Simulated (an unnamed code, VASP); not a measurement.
# HfTeS (1T-HfSTe, 1 layer): VASP beside the unnamed code

One calculation is typed for both programs; each brings its own data sets. How far apart do they land? Of the first pair: The structure shown is the start of the unnamed-code relaxation below; VASP solves that cell, so the two are compared at the walk's first step.

Program: the unnamed code. Level of theory: plane waves, with VASP 6.6.1 beside it; PBE. Results are calculated unless marked as measured.

## (1) Set-up

The cell holds 3 atoms: 1 Te, 1 Hf and 1 S. Its edges and angles: a = 3.805 Å, b = 3.805 Å, c = 18.479 Å, α = 90.0°, β = 90.0°, γ = 120.0°. Vacuum lies along c.

## (2) the unnamed code: relaxation, PBE

The unnamed code runs on its default PAW (the set named soft_2) files.

The two programs are compared at the cell with which this relaxation starts, whose forces are those of its first step.

Input file input.yaml:

```yaml
crystal:
  lattice:
    - [3.805, 0.0, 0.0]
    - [-1.9025, 3.2952266614, 0.0]
    - [0.0, 0.0, 18.4792423705]
  atoms:
    - { symbol: Te, position: [0.6666666667, 0.3333333333, 0.405860795] }
    - { symbol: Hf, position: [0.0, 0.0, 0.5144228609] }
    - { symbol: S, position: [0.3333333333, 0.6666666667, 0.594139205] }
kpoints:
  mp_grid: { grid: [12, 12, 1] }
hamiltonian:
  xc: pbe
scf:
  occupations: { method: fermi_dirac, width: 0.05 }
  convergence: { dr2_threshold: 1.0e-08 }
efield:
  axis: 3
  dipole_correction: true
  ramp_position: 0.97
  ramp_width: 0.04
relax:
  f_tol: 0.01
  cell: { fix: [c, alpha, beta] }
output:
  write_potential: true
  write_density: true
  volumetric_format: npy
```

Command:

```
$ dft run input.yaml --threads 2 --pin off --max-ram 4096MiB --backend cpu --events-out ev --progress --plain --runs-dir out
```

Numbers of over 12 decimals in the logs are rounded to 6 here.

The program printed:

```text
Warning: relax.cell: scf.convergence.dr2_threshold = 1e-8 eV is looser than the 3e-10 eV advised for a relaxation that steers and ends on the stress (1e-10 eV for each atom of the cell: 3). What an SCF threshold leaves in a stress goes as its square root, and in the free energy as the threshold itself, and one threshold admits the most on a small cell: [figures from the program's tests cut] Set scf.convergence.dr2_threshold to 3e-10 eV or tighter. The threshold is an SCF's pass mark: one that does not reach it within its budget of iterations ends unconverged, or closes short of it on a stop that the run arms, and scf.convergence.dr2_threshold's page says what that costs each kind of run
Engine: dft, aarch64-unknown-linux-gnu
Pseudopotentials: kind: paw
Pseudopotential: Te, paw, valence charge 16, recommended cutoff 420 eV (normal), Te.paw
Pseudopotential: Hf, paw, valence charge 26, recommended cutoff 420 eV (normal), Hf.paw
Pseudopotential: S, paw, valence charge 6, recommended cutoff 420 eV (normal), S.paw
Functional definition: PBE
  parameter kappa = 0.804
  parameter beta = 0.066725
  exchange = pbe_x(kappa = kappa, mu = beta*pi^2/3)
  correlation = pbe_c(beta = beta)
Crystal: 3 atoms, lattice volume = 231.699 Å³
Basis set: ecut = 420 eV, 4549 PW (Γ), exchange–correlation on 54×54×250 points (8 copies of the dense FFT grid, shifted against one another)
Bands: 29, of which v1, the nominal top of the filled ones, is band 24 counted from 1 (23 counted from 0)
Symmetry: 6 space group operations
Space group: P3m1 (ITA 156), of the structure as read, at distance tolerance 6.1e-5 Å
k-points: 19 of 144 (time reversal used)
Non-local potential: Te, projectors of the file, l = 0: 2, l = 1: 2, l = 2: 2, l = 3: 2
Non-local potential: Hf, projectors of the file, l = 0: 3, l = 1: 2, l = 2: 2, l = 3: 3
Non-local potential: S, projectors of the file, l = 0: 2, l = 1: 2, l = 2: 2
PAW form: soft (Blöchl's): semilocal exchange-correlation on the pseudo side does not see the compensation charge
PAW one-centre angular grid: Te, 590 points (default); XC on 64 Gauss nodes
PAW one-centre angular grid: Hf, 590 points (default); XC on 64 Gauss nodes
PAW one-centre angular grid: S, 110 points (default); XC on 64 Gauss nodes
Initial density: superposition of atomic densities (neutral atoms: chi_scale 0, normalization atom), corrected by the library's trained network
Initial wavefunctions: pseudopotential atomic-orbital guess
Functional: x = pbe(κ = 0.804, μ = 0.219515), c = pbe(β = 0.066725)
SCF iter   1: F=—  HF=-23606.784408 eV  |F-HF|=—  |Δ(HF+E_count)|=         —  Δρ=2.85e-3  dr2=2.30e-1  ethr=1.77e-3  p=-0.078 e·Å  D=-6.05e-2 V/Å  ΔV_dip=1.12 eV  dr2_dipole=7.82e-2  V_vac-E_F(+/−)=5.30/4.18 eV  ⟨swp⟩=8.5  Hψ=2580  notcnv=0
efield: sawtooth ramp at fractional position 0.9700 (set: `efield.ramp_position`, or a place that a band, a saddle search or an elastic batch's reference lends), width 0.0400; the density the first Hamiltonian is built on has a dipole p = -0.078 e·Å; the dipole correction subtracts the counter field D = -6.05e-2 V/Å, which shifts the + side's vacuum level by +1.12 eV against the − side's; the planar-averaged density in the ramp window peaks in size at 3.1e-5 e/Å³
preconditioner: auto → LDOS  [metal: Δε(μ)=0.124 eV  Ē_g=11.368 eV  σ=0.050 eV  W_gap=0.50  n_scr=42 (ndim 8)  ℏωp=13.4 eV  f_vac=0.632  D(μ)=0.71/eV (n_scr^D=4)  β→1.0]
SCF iter   2: F=—  HF=-23606.851081 eV  |F-HF|=—  |Δ(HF+E_count)|=   6.67e-2  Δρ=5.59e-3  dr2=8.14e-1  ethr=4.79e-4  p=0.034 e·Å  D=2.62e-2 V/Å  ΔV_dip=-0.48 eV  dr2_dipole=2.43e-1  V_vac-E_F(+/−)=4.93/5.42 eV  ⟨swp⟩=4.2  Hψ=1084  notcnv=0  defer=1  recentre
SCF iter   3: F=—  HF=-23606.760776 eV  |F-HF|=—  |Δ(HF+E_count)|=   9.03e-2  Δρ=8.43e-4  dr2=1.66e-2  ethr=4.79e-4  p=-0.047 e·Å  D=-3.68e-2 V/Å  ΔV_dip=0.68 eV  dr2_dipole=5.11e-3  V_vac-E_F(+/−)=5.15/4.47 eV  ⟨swp⟩=3.9  Hψ=860  notcnv=0  defer=1
SCF iter   4: F=—  HF=-23606.759129 eV  |F-HF|=—  |Δ(HF+E_count)|=   1.65e-3  Δρ=2.37e-4  dr2=1.55e-4  ethr=3.46e-5  p=-0.036 e·Å  D=-2.83e-2 V/Å  ΔV_dip=0.52 eV  dr2_dipole=9.60e-6  V_vac-E_F(+/−)=5.11/4.59 eV  ⟨swp⟩=1.8  Hψ=725  notcnv=0  defer=1
SCF iter   5: F=—  HF=-23606.759201 eV  |F-HF|=—  |Δ(HF+E_count)|=   7.21e-5  Δρ=6.11e-5  dr2=9.99e-6  ethr=3.22e-7  p=-0.035 e·Å  D=-2.76e-2 V/Å  ΔV_dip=0.51 eV  dr2_dipole=1.08e-6  V_vac-E_F(+/−)=5.12/4.61 eV  ⟨swp⟩=3.2  Hψ=1144  notcnv=0  defer=1
[...]
SCF 4 converged in 6 iterations: F = -23606.948613 eV  dr2 = 1.96e-9
relax step   4: F+E_penalty+E_count = -23606.94861277 eV  Δ(F+E_penalty+E_count) = -1.492e-4 eV  max|allowed force component| = 1.829e-3 eV/Å  Δτ_max = 0.0035 Å  P = -0.004 GPa  Ω = 232.052 Å³  energy of the carried Pulay correction = -1.858e-5 eV  fix = [c, alpha, beta]  reactions: c -0.003 GPa  (6 SCF iters, accepted)
Initial wavefunctions: pseudopotential atomic-orbital guess (no wavefunctions were taken with the density)
iter 1 solved again at ethr=7.07e-7 eV; its pass at ethr=3.10e-3 eV (dr2=3.39e-4 eV) is discarded
SCF iter   1: F=—  HF=-23606.948367 eV  |F-HF|=—  |Δ(HF+E_count)|=         —  Δρ=2.72e-5  dr2=5.09e-8  ethr=7.07e-7  p=-0.006 e·Å  D=-4.43e-3 V/Å  ΔV_dip=0.08 eV  dr2_dipole=4.42e-11  V_vac-E_F(+/−)=4.72/4.64 eV  ⟨swp⟩=4.0  Hψ=4161  notcnv=0
efield: sawtooth ramp at fractional position 0.9700 (set: `efield.ramp_position`, or a place that a band, a saddle search or an elastic batch's reference lends), width 0.0400; the density the first Hamiltonian is built on has a dipole p = -0.006 e·Å; the dipole correction subtracts the counter field D = -4.43e-3 V/Å, which shifts the + side's vacuum level by +0.08 eV against the − side's; the planar-averaged density in the ramp window peaks in size at 2.8e-6 e/Å³
eigensolver tolerance schedule: the retry pair's looser diagonalisation over-reported the residual by 6666.61 of it (diagonalisation noise at an unbounded share of the residual, at the tolerance the schedule requests for it); recorded, not acted on — ethr = c·dr2/N_el stays at c = 1.0e-1
preconditioner: auto → LDOS  [insulator: Δε(μ)=0.283 eV  Ē_g=11.544 eV  σ=0.050 eV  W_gap=0.75  n_scr=42 (ndim 8)  ℏωp=13.4 eV  f_vac=0.646  D(μ)=0.49/eV (n_scr^D=2)  ε∞_Penn≈2.3  β→1.0]
SCF iter   2: F=—  HF=-23606.948638 eV  |F-HF|=—  |Δ(HF+E_count)|=   2.71e-4  Δρ=5.91e-6  dr2=1.40e-7  ethr=1.06e-10  p=-0.006 e·Å  D=-4.43e-3 V/Å  ΔV_dip=0.08 eV  dr2_dipole=5.27e-9  V_vac-E_F(+/−)=4.72/4.64 eV  ⟨swp⟩=4.2  Hψ=1611  notcnv=0
SCF iter   3: F=—  HF=-23606.948638 eV  |F-HF|=—  |Δ(HF+E_count)|=   4.00e-8  Δρ=1.77e-6  dr2=5.36e-8  ethr=1.06e-10  p=-0.006 e·Å  D=-4.45e-3 V/Å  ΔV_dip=0.08 eV  dr2_dipole=1.10e-8  V_vac-E_F(+/−)=4.72/4.64 eV  ⟨swp⟩=2.0  Hψ=1013  notcnv=0
SCF iter   4: F=-23606.948638 eV  HF=-23606.948638 eV  |F-HF|=4.62e-8  |Δ(HF+E_count)|=   5.95e-8  Δρ=7.40e-7  dr2=7.17e-9  ethr=2.08e-11  p=-0.006 e·Å  D=-4.43e-3 V/Å  ΔV_dip=0.08 eV  dr2_dipole=2.39e-9  V_vac-E_F(+/−)=4.72/4.64 eV  ⟨swp⟩=9.9  Hψ=3988  notcnv=0
SCF 5 converged in 4 iterations: F = -23606.948638 eV  dr2 = 7.17e-9
relax step   5: F+E_penalty+E_count = -23606.94863790 eV  Δ(F+E_penalty+E_count) = -2.513e-5 eV  max|allowed force component| = 1.852e-3 eV/Å  Δτ_max = 0.0000 Å  P = -0.003 GPa  Ω = 232.052 Å³  fix = [c, alpha, beta]  reactions: c -0.003 GPa  stress off target by 3.19e-3 GPa on what of the cell is left free  SCF on the basis re-selected at this cell (its energy is not comparable with the rows above)  (4 SCF iters)
basis re-selected at this cell: Δ(F+E_penalty+E_count) = -2.513e-5 eV, ΔP = +0.001 GPa vs the last step (what re-selecting the basis moved, of the pressure what is left beyond the Pulay correction that the steps carried, after the strain that the cell walked since its last selection, with what the two solves' SCF thresholds leave and, on support functions, any second-order correction that the steps lacked; it is no m [...]
WARN: The input density's exchange-correlation potential varies sharply where the density is thin. Do not read a vacuum level from v_tot or v_xc, or from such a field of the output density. On a cell that repeats whose density bears no net charge and no dipole along the vacuum's axis use v_es (v_loc + v_h of the components); under efield.dipole_correction with no amplitude use v_es + v_field, which holds any external [...]
SCF converged after 4 iterations
Free energy (F): -23606.948638 eV
Harris-Foulkes:  -23606.948638 eV  (|F-HF|=4.62e-8)
Internal energy: -23606.944328 eV  (E = F + TS)
E sigma→0 (E₀):  -23606.946483 eV
Entropy (-TS):   -0.004310 eV (-1.437 meV/atom)
Fermi energy:    0.645472 eV
Dipole field:    D = -0.004491 V/Å  (p = -0.005759 e·Å, saw-weighted, corrected)
Work function:   Φ+ = 4.7210 eV   Φ− = 4.6381 eV
Levels:          The Fermi level and band energies are counted from a zero that moves with the ramp; work functions are not
--- Per-component energies (eV) ---
  E_band       = -921.515706
  E_kinetic    = 707.373669
  E_local      = -38083.978771  (includes V_loc(G=0)·N_el)
  E_nonlocal   = -1525.930407
  E_hartree    = 18698.497236
  E_xc         = -520.564850
  E_vxc        = -456.575306  (∫ρ·V_xc dr)
  E_paw        = -12189.257086  (= ΣΔE_a)
  E_vpaw       = 1040.600881  (= ΣTr[D̂ρ^β])
  E_aug_tail   = -0.000189  (compensation charges beyond the density's cutoff)
  E_efield     = 0.000013  (sawtooth field / dipole correction)
  E_vefield    = 0.000972  (∫n·V_field dr)
  E_ewald      = 9306.916058
  E_smearing   = -0.004310  (= −TS)
  E_closure    = -0.000000  (closes the sum)
  Σ components = -23606.948638   (vs F -23606.948638, Δ=0.00e0)
--- Forces (eV/Å), atoms counted from 1 ---
  atom   1  Te     0.00000000     0.00000000     0.00185693
  atom   2  Hf    -0.00000000    -0.00000000    -0.00144821
  atom   3  S      0.00000000    -0.00000000    -0.00039275
  max |Σ_I F_I| component: 1.60e-5 eV/Å
--- Stress (GPa, compression-positive) ---
       -0.003189       0.000000      -0.000000
        0.000000      -0.003189       0.000000
       -0.000000       0.000000      -0.002780
  P = ⅓ Tr σ = -0.0031 GPa (-0.031 kbar)
--- Band table (eV; the first three rows and the last of 19) ---
  k-point 0: bands = [... 20 lower, -3.1234, -1.4543, 0.7610, 0.7610, 1.3865, 1.3865, 2.0815, 3.8929, ... 1 higher]
  k-point 1: bands = [... 20 lower, -3.1005, -1.3184, 0.0355, 0.4205, 1.4670, 1.7529, 2.3163, 4.0517, ... 1 higher]
  k-point 2: bands = [... 20 lower, -3.0464, -1.3165, -0.8894, -0.0209, 1.3022, 2.2454, 2.5565, 3.9348, ... 1 higher]
  k-point 18: bands = [... 20 lower, -3.4691, -2.3395, -2.2572, -1.8537, 2.0776, 2.3256, 2.7135, 4.4287, ... 1 higher]
--- Relaxed structure (4 steps of the walk, 4 accepted, 1 SCFs on fresh bases) ---
  F+E_penalty+E_count = -23606.94863790 eV   max|allowed force component| = 1.852e-3 eV/Å   (the final SCF, on the basis selected at the relaxed cell)
  cell:  # Å, volume = 232.0522 Å³
    - [3.807899, 0.0, 0]
    - [-1.903949, 3.297737, 0]
    - [0, 0, 18.4792423705]
  atoms:
    - { symbol: Te, position: [0.666667, 0.333333, 0.412845] }
    - { symbol: Hf, position: [0, 0, 0.515821] }
    - { symbol: S, position: [0.333333, 0.666667, 0.585757] }
```

The job ended after 24 s (2 threads of Arm Neoverse V2, shared host; peak memory 0.52 GiB).

Reading the cycles: dr2 is the Hartree energy of the density residual (eV), the measure of convergence; HF is the Harris–Foulkes estimate of the energy, which meets the free energy F at convergence.

## (3) VASP: single point, PBE, start cell, pair 1

The same cell, functional, mesh and smearing now go to VASP, with its own data sets.

Lines of VASP's logs that name or quote its potential files are left out.

Input file INCAR:

```
SYSTEM = HfTeS
PREC = Accurate
ENCUT = 400
EDIFF = 1E-06
NELM = 120
ISMEAR = -1
SIGMA = 0.05
LREAL = .FALSE.
ALGO = Normal
GGA = PE
NBANDS = 17
LASPH = .TRUE.
LORBIT = 11
LWAVE = .FALSE.
LCHARG = .FALSE.
ISIF = 2
LDIPOL = .TRUE.
IDIPOL = 3
DIPOL = 0.5 0.5 0.505
LVHAR = .TRUE.
GGA_COMPAT = .FALSE.
NELMDL = -8
```

Input file POSCAR:

```
HfTeS
1.0
    3.8050000000      0.0000000000      0.0000000000
   -1.9025000000      3.2952270000      0.0000000000
    0.0000000000      0.0000000000     18.4792420000
Te Hf S
1 1 1
Direct
    0.6666666667      0.3333333333      0.4058608032
    0.0000000000      0.0000000000      0.5144228860
    0.3333333333      0.6666666667      0.5941391968
```

Input file KPOINTS:

```
Automatic mesh
0
Gamma
12 12 1
0 0 0
```

Potentials, in the order of the species: Te, Hf_pv and S (PBE family, release 64).

Command:

```
$ mpirun -np 1 vasp_std
```

The program printed:

```text
[banner, memory and clock lines left out]
running    1 mpi-ranks, on    1 nodes
 distrk:  each k-point on    1 cores,    1 groups
 distr:  one band on    1 cores,    1 groups

 POSCAR found type information on POSCAR TeHfS
 POSCAR found :  3 types and       3 ions
 LDA part: xc-table for (Slater+PW92), standard interpolation
 POSCAR, INCAR and KPOINTS ok, starting setup
 FFT: planning ... GRIDC
 FFT: planning ... GRID_SOFT
 FFT: planning ... GRID
 WAVECAR not read
 entering main loop
       N       E                     dE             d eps       ncg     rms          rms(c)
DAV:   1     0.809959004436E+02    0.80996E+02   -0.85780E+03   806   0.788E+02
DAV:   2    -0.137681799206E+02   -0.94764E+02   -0.93553E+02   863   0.161E+02
DAV:   3    -0.219740415202E+02   -0.82059E+01   -0.81570E+01   937   0.459E+01
DAV:   4    -0.221575988291E+02   -0.18356E+00   -0.18340E+00  1059   0.768E+00
DAV:   5    -0.221587118298E+02   -0.11130E-02   -0.11125E-02   964   0.597E-01
DAV:   6    -0.221587533015E+02   -0.41472E-04   -0.41470E-04  1059   0.875E-02
DAV:   7    -0.221587536745E+02   -0.37307E-06   -0.37315E-06   964   0.770E-03
DAV:   8    -0.221587536829E+02   -0.83526E-08   -0.83670E-08   771   0.115E-03    0.382E+01
DAV:   9    -0.206952978574E+02    0.14635E+01   -0.51802E+00   717   0.991E+00    0.297E+01
DAV:  10    -0.208911081159E+02   -0.19581E+00   -0.46488E+00   856   0.904E+00    0.974E+00
DAV:  11    -0.205763847752E+02    0.31472E+00   -0.18484E+00   848   0.632E+00    0.159E+00
DAV:  12    -0.205708586250E+02    0.55262E-02   -0.13599E-01   774   0.171E+00    0.136E+00
DAV:  13    -0.205702678768E+02    0.59075E-03   -0.13855E-02   894   0.646E-01    0.549E-01
DAV:  14    -0.205699795139E+02    0.28836E-03   -0.13646E-03   873   0.186E-01    0.200E-01
[...]
DAV:  20    -0.205700115257E+02   -0.23542E-04   -0.66254E-06   879   0.793E-03    0.503E-03
DAV:  21    -0.205700373501E+02   -0.25824E-04   -0.13212E-06   759   0.388E-03    0.495E-03
DAV:  22    -0.205700477474E+02   -0.10397E-04   -0.11582E-06   713   0.310E-03    0.334E-03
DAV:  23    -0.205700726506E+02   -0.24903E-04   -0.12223E-06   617   0.305E-03    0.501E-03
DAV:  24    -0.205700782471E+02   -0.55964E-05   -0.20160E-07   693   0.154E-03    0.542E-04
DAV:  25    -0.205700822630E+02   -0.40159E-05   -0.19312E-07   635   0.111E-03    0.648E-04
DAV:  26    -0.205700834955E+02   -0.12325E-05   -0.51840E-08   667   0.611E-04    0.353E-04
DAV:  27    -0.205700841434E+02   -0.64798E-06   -0.33315E-08   601   0.428E-04
   1 F= -.20570084E+02 E0= -.20566137E+02  d E =-.789471E-02
```

(Continued in part 2 of 2.)

[Lines on the potential files, build, host, timing and source positions are cut from VASP's logs without a mark.]

[Logs are printed without paths, hosts, clocks, repeated set-up lines and the standing remarks that a program may print on its own settings, such as how far it seeks lower states.]

[Hosts, paths, dates, database ids (printed as entryN), source tags and the programs' standing remarks are cut or masked in the printed files.]

[VASP runs that did not converge can be left out without a line of their own.]
